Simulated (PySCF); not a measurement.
C2H6AlF2N (SMILES C[N](C)[Al]([F])[F]), singlet, at a GFN2-xTB geometry (such geometries of metal compounds can be far from the true shape). Base run: PBE0/6-31G, polarisability run with PySCF.

Here is a job for PySCF.
```python
from pyscf import gto, scf, dft
from pyscf.prop import polarizability

mol = gto.M(
    atom='''
Al   -0.184613   -0.115447   -0.772653
F     0.289369   -1.485224   -1.548592
F    -1.042584    1.014207   -1.603797
N     0.224777    0.140563    0.940749
C     0.978574   -0.818338    1.726614
C    -0.164801    1.327224    1.679225
H     1.905277   -0.371625    2.102565
H     0.391878   -1.167505    2.583085
H     1.230328   -1.674186    1.101984
H    -0.797492    1.064369    2.533789
H     0.715907    1.860250    2.053269
H    -0.723069    1.991396    1.021022
''',
    basis='6-31g',
    charge=0,
    spin=0,
    verbose=4,
)

mf = dft.RKS(mol)
mf.xc = 'pbe0'
mf.kernel()
alpha = mf.Polarizability().polarizability()[2, 2]
print('alpha_zz =', alpha)
```

Variants of this job, named by their change:

```
change                                         alpha_zz (bohr³)  basis functions  core-seconds (rough)
---------------------------------------------  ----------------  ---------------  --------------------
base                                                      53.17               70                    10
finite field (a.u.) = 0.001; conv_tol = 1e-11             53.17               70                    10
basis = 6-31+G*                                           57.83              124                    30
basis = STO-3G                                            32.28               40                     5
basis = def2-SVP                                          53.31              118                    30
finite field (a.u.) = 0.005; conv_tol = 1e-11             53.20               70                    10
finite field (a.u.) = 0.02; conv_tol = 1e-11              53.60               70                    10
basis = 6-31G*                                            53.56              100                    20
functional = camb3lyp                                       [?]               70                    30
functional = hf                                             [?]               70                     1
finite field (a.u.) = 2e-4; conv_tol = 1e-6               41.22               70                     6
basis = cc-pVDZ                                           55.07              118                    20
```

**Question.** Some entries are withheld; supply them.

**Answer.** 
- functional = camb3lyp, alpha_zz (bohr³): 51.83
- functional = hf, alpha_zz (bohr³): 44.14

Finite-field rows take the second difference of the energy in a field along z; a small field with loose convergence shows SCF noise divided by the square of the field, and a large one adds hyperpolarisability.
